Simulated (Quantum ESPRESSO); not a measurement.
# Input and output of a self-consistent single point for Ba (Im-3m, 1 atom in the cell) (Quantum ESPRESSO)

Computed with PBE, PseudoDojo standard norm-conserving (PBE) pseudopotentials (plane waves; Quantum ESPRESSO).

This input was run:

```fortran
&CONTROL
 calculation = 'scf',
 prefix = 'ba',
 outdir = './tmp',
 pseudo_dir = './',
 tprnfor = .true.,
 tstress = .true.,
/
&SYSTEM
 ibrav = 0,
 celldm(1) = 8.2319161375,
 nat = 1,
 ntyp = 1,
 ecutwfc = 60,
 occupations = 'smearing',
 smearing = 'gaussian',
 degauss = 0.0073499,
/
&ELECTRONS
 conv_thr = 1.0e-11,
 mixing_beta = 0.3,
/
ATOMIC_SPECIES
Ba   137.3270  Ba.upf
ATOMIC_POSITIONS {crystal}
Ba    0.0000000000    0.0000000000    0.0000000000
K_POINTS {automatic}
12 12 12  0 0 0
CELL_PARAMETERS {alat}
  -0.5773502692     0.5773502692     0.5773502692
   0.5773502692    -0.5773502692     0.5773502692
   0.5773502692     0.5773502692    -0.5773502692
```

Log, with long lists cut:

```
     Message from routine setup:
     using ibrav=0 with symmetry is DISCOURAGED, use correct ibrav instead
     G-vector sticks info
     --------------------
     sticks:   dense  smooth     PW     G-vecs:    dense   smooth      PW
     Sum        1223    1223    399                26947    26947    5089

     bravais-lattice index     =            0
     lattice parameter (alat)  =       8.2319  a.u.
     unit-cell volume          =     429.4187 (a.u.)^3
     number of atoms/cell      =            1
     number of atomic types    =            1
     number of electrons       =        10.00
     number of Kohn-Sham states=            9
     kinetic-energy cutoff     =      60.0000  Ry
     charge density cutoff     =     240.0000  Ry
     scf convergence threshold =      1.0E-11
     mixing beta               =       0.3000
     number of iterations used =            8  plain     mixing
     Exchange-correlation= PBE
                           (   1   4   3   4   0   0   0)

     crystal axes: (cart. coord. in units of alat)
               a(1) = (  -0.577350   0.577350   0.577350 )
               a(2) = (   0.577350  -0.577350   0.577350 )
               a(3) = (   0.577350   0.577350  -0.577350 )

     reciprocal axes: (cart. coord. in units 2 pi/alat)
               b(1) = (  0.000000  0.866025  0.866025 )
               b(2) = (  0.866025  0.000000  0.866025 )
               b(3) = (  0.866025  0.866025  0.000000 )

     ./Ba.upf
     Pseudo is Norm-conserving + core correction, Zval = 10.0
     Using radial grid of 1950 points,  8 beta functions with:

     atomic species   valence    mass     pseudopotential
     Ba               10.00   137.32700     Ba( 1.00)

     48 Sym. Ops., with inversion, found

   Cartesian axes

     site n.     atom                  positions (alat units)
         1        Ba     tau(   1) = (   0.0000000   0.0000000   0.0000000  )

     number of k points=    72  Gaussian smearing, width (Ry)=  0.0073
                       cart. coord. in units 2pi/alat
        k(    1) = (   0.0000000   0.0000000   0.0000000), wk =   0.0011574
        k(    2) = (   0.0721688   0.0721688   0.0000000), wk =   0.0138889
        k(    3) = (   0.1443376   0.1443376   0.0000000), wk =   0.0138889
   [... 69 lines left out ...]

     Dense  grid:    26947 G-vectors     FFT dimensions: (  45,  45,  45)

     Initial potential from superposition of free atoms

     starting charge       9.9834, renormalised to      10.0000

     Self-consistent Calculation

     iteration #  1     ecut=    60.00 Ry     beta= 0.30
     Davidson diagonalization with overlap
     ethr =  1.00E-02,  avg # of iterations =  7.6

     Threshold (ethr) on eigenvalues was too large:
     Diagonalizing with lowered threshold

     Davidson diagonalization with overlap
     c_bands:  1 eigenvalues not converged
     c_bands:  1 eigenvalues not converged
     c_bands:  1 eigenvalues not converged
     c_bands:  1 eigenvalues not converged
     c_bands:  1 eigenvalues not converged
     c_bands:  1 eigenvalues not converged
     c_bands:  1 eigenvalues not converged
     c_bands:  1 eigenvalues not converged
     c_bands:  1 eigenvalues not converged
     c_bands:  1 eigenvalues not converged
     ethr =  8.67E-06,  avg # of iterations = 14.5

     total energy              =     -55.99689445 Ry
     estimated scf accuracy    <       0.00087163 Ry

     iteration #  2     ecut=    60.00 Ry     beta= 0.30
     Davidson diagonalization with overlap
     ethr =  8.72E-06,  avg # of iterations =  1.2

     total energy              =     -55.99708883 Ry
     estimated scf accuracy    <       0.00042544 Ry

     iteration #  3     ecut=    60.00 Ry     beta= 0.30
     Davidson diagonalization with overlap
     ethr =  4.25E-06,  avg # of iterations =  2.3

     total energy              =     -55.99713204 Ry
     estimated scf accuracy    <       0.00001284 Ry

   [... 7 blocks of this kind left out ...]

     iteration # 11     ecut=    60.00 Ry     beta= 0.30
     Davidson diagonalization with overlap
     ethr =  1.20E-12,  avg # of iterations =  4.9

     total energy              =     -55.99714307 Ry
     estimated scf accuracy    <          1.6E-11 Ry

     iteration # 12     ecut=    60.00 Ry     beta= 0.30
     Davidson diagonalization with overlap
     ethr =  1.58E-13,  avg # of iterations =  3.5

     End of self-consistent calculation

          k = 0.0000 0.0000 0.0000 (  3367 PWs)   bands (ev):

   -23.1069  -8.0527  -8.0527  -8.0527   3.0631   7.6298   7.6298   7.6298
     9.0179

          k = 0.0722 0.0722 0.0000 (  3387 PWs)   bands (ev):

   -23.1042  -8.0846  -8.0625  -8.0529   3.1914   7.5181   7.5635   7.7535
     8.8177

   [... 70 blocks of this kind left out ...]

     the Fermi energy is     5.7961 ev

!    total energy              =     -55.99714307 Ry
     estimated scf accuracy    <          8.0E-13 Ry
     smearing contrib. (-TS)   =      -0.00046954 Ry
     internal energy E=F+TS    =     -55.99667353 Ry

     The total energy is F=E-TS. E is the sum of the following terms:
     one-electron contribution =     -13.30398038 Ry
     hartree contribution      =       8.64625603 Ry
     xc contribution           =     -13.05298312 Ry
     ewald contribution        =     -38.28596606 Ry

     convergence has been achieved in  12 iterations

     Forces acting on atoms (cartesian axes, Ry/au):

     atom    1 type  1   force =     0.00000000    0.00000000    0.00000000

     Total force =     0.000000     Total SCF correction =     0.000000

          total   stress  (Ry/bohr**3)                   (kbar)     P=       -0.55
  -0.00000374   0.00000000   0.00000000           -0.55        0.00        0.00
   0.00000000  -0.00000374   0.00000000            0.00       -0.55        0.00
   0.00000000   0.00000000  -0.00000374            0.00        0.00       -0.55

   JOB DONE.
```

The run converged in 12 iterations.

The starting cell has typed, rounded lattice constants, without a prior relaxation at this level. Its lattice was rescaled by a random factor within 2.5 % of one.

Cost on one core of a shared machine: roughly 2 min.
